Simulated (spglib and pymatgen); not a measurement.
Data:

```yaml
crystal:
  lattice:
    - [6.77613, 0.00000, 0.00000]
    - [-2.91570, 7.05189, 0.00000]
    - [-0.50656, -4.24433, 7.06550]
  atoms:
    - { symbol: Sb, position: [0.79220, 0.55750, 0.75680] }
    - { symbol: Sb, position: [0.20720, 0.44230, 0.24260] }
    - { symbol: H, position: [0.42590, 0.87340, 0.73200] }
    - { symbol: H, position: [0.57250, 0.12440, 0.25370] }
    - { symbol: H, position: [0.52310, 0.13720, 0.85780] }
    - { symbol: H, position: [0.48220, 0.86310, 0.13170] }
    - { symbol: H, position: [0.06000, 0.13080, 0.75960] }
    - { symbol: H, position: [0.93970, 0.86940, 0.24040] }
    - { symbol: H, position: [0.99980, 0.99980, 0.49970] }
    - { symbol: H, position: [0.13300, 0.29270, 0.67910] }
    - { symbol: H, position: [0.86800, 0.70750, 0.32080] }
    - { symbol: H, position: [0.50030, 0.99820, 0.99080] }
    - { symbol: O, position: [0.11610, 0.14960, 0.65790] }
    - { symbol: O, position: [0.88400, 0.85030, 0.34210] }
    - { symbol: O, position: [0.43400, 0.99610, 0.85230] }
    - { symbol: O, position: [0.56850, 0.00280, 0.13510] }
    - { symbol: F, position: [0.53680, 0.59950, 0.80570] }
    - { symbol: F, position: [0.46260, 0.40040, 0.19410] }
    - { symbol: F, position: [0.05100, 0.51460, 0.71560] }
    - { symbol: F, position: [0.94890, 0.48580, 0.28540] }
    - { symbol: F, position: [0.86900, 0.75470, 0.66300] }
    - { symbol: F, position: [0.13140, 0.24620, 0.33750] }
    - { symbol: F, position: [0.96820, 0.79680, 0.01010] }
    - { symbol: F, position: [0.03060, 0.20230, 0.98970] }
    - { symbol: F, position: [0.61870, 0.30790, 0.50750] }
    - { symbol: F, position: [0.38190, 0.69170, 0.49250] }
    - { symbol: F, position: [0.71630, 0.35690, 0.85160] }
    - { symbol: F, position: [0.28340, 0.64380, 0.14950] }
```

Question: Find the space group, the conventional cell and the occupied Wyckoff positions.

Answer: Triclinic, point group 1, Pearson symbol aP28; the primitive cell holds 28 atoms. Sites, in one of the equivalent choices of origin:

Space group P1 (No. 1); a = 6.776 Å, b = 7.631 Å, c = 8.258 Å, α = 116.84°, β = 93.52°, γ = 112.46°

```csv
atom,site,symmetry,x,y,z
Sb,1a,1,0.7922,0.5575,0.7568
Sb,1a,1,0.2072,0.4423,0.2426
H,1a,1,0.4259,0.8734,0.7320
H,1a,1,0.5725,0.1244,0.2537
H,1a,1,0.5231,0.1372,0.8578
H,1a,1,0.4822,0.8631,0.1317
H,1a,1,0.0600,0.1308,0.7596
H,1a,1,0.9397,0.8694,0.2404
H,1a,1,0.9998,0.9998,0.4997
H,1a,1,0.1330,0.2927,0.6791
H,1a,1,0.8680,0.7075,0.3208
H,1a,1,0.5003,0.9982,0.9908
O,1a,1,0.1161,0.1496,0.6579
O,1a,1,0.8840,0.8503,0.3421
O,1a,1,0.4340,0.9961,0.8523
O,1a,1,0.5685,0.0028,0.1351
F,1a,1,0.5368,0.5995,0.8057
F,1a,1,0.4626,0.4004,0.1941
F,1a,1,0.0510,0.5146,0.7156
F,1a,1,0.9489,0.4858,0.2854
F,1a,1,0.8690,0.7547,0.6630
F,1a,1,0.1314,0.2462,0.3375
F,1a,1,0.9682,0.7968,0.0101
F,1a,1,0.0306,0.2023,0.9897
F,1a,1,0.6187,0.3079,0.5075
F,1a,1,0.3819,0.6917,0.4925
F,1a,1,0.7163,0.3569,0.8516
F,1a,1,0.2834,0.6438,0.1495
```

Structure: Materials Project mp-1219551, relaxed with DFT. (spglib and pymatgen; tolerance 0.01 Å.)
